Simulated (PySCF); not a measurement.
H₄Si₂, triplet, at a GFN2-xTB geometry (a higher spin typed on purpose: for a closed-shell molecule this is an excited state). Base run: BLYP/6-31G** in PySCF.

Here is a job for PySCF.
```python
from pyscf import gto, scf, dft

mol = gto.Mole()
mol.atom = '''
    Si   -1.098179   -0.021639   -0.298193
    Si    1.097829    0.026866    0.299055
    H    -1.946044    1.007268    0.307748
    H    -1.781573   -1.311879   -0.202192
    H     1.940630   -1.064854   -0.189617
    H     1.791886    1.296283    0.071996
'''
mol.basis = '6-31g**'
mol.charge = 0
mol.spin = 2
mol.verbose = 4
mol.build()

mf = dft.UKS(mol)
mf.xc = 'blyp'
mf.kernel()
```

The base run was repeated with changes; each row names its change, and settings that it needs were set with it.

| change | ΔE vs base (eV) | <S^2> | SCF cycles | outcome |
|---|---|---|---|---|
| base | 0.00 | 2.003 | 9 | converged |
| reference = restricted open-shell | 0.03 | 2.000 | 9 | converged |
| charge = 1; multiplicity = 4 | 10.83 | 3.752 | 11 | converged |
| charge = -1; multiplicity = 2 | -1.73 | 0.753 | 9 | converged |
| charge = 1; multiplicity = 2 | 6.66 | 0.753 | 9 | converged |
| charge = 2; multiplicity = 3; reference = restricted open-shell | - | - | 50 | not converged |
| charge = 0; multiplicity = 5 | 6.77 | 6.002 | 10 | converged |
| charge = 1; multiplicity = 2; reference = restricted open-shell | 6.67 | 0.750 | 9 | converged |
| charge = 0; multiplicity = 1 | -1.40 | 0.000 | 9 | converged |
| charge = -1; multiplicity = 2; reference = restricted open-shell | -1.72 | 0.750 | 9 | converged |
| charge = 0; multiplicity = 7 | 13.88 | 12.003 | 10 | converged |
| charge = 2; multiplicity = 3 | 23.77 | 2.002 | 13 | converged |

Open shells are given as the SCF converged; they aren't shown to be the lowest states, and a large step between rows can be another state.

All states are at the same geometry, so the differences are vertical. Another spin state of an ion may lie lower. Anions depend strongly on diffuse functions, and one that lies above the neutral species isn't bound at this level. A row whose <S^2> is well above S(S+1) is a mixture of spin states.
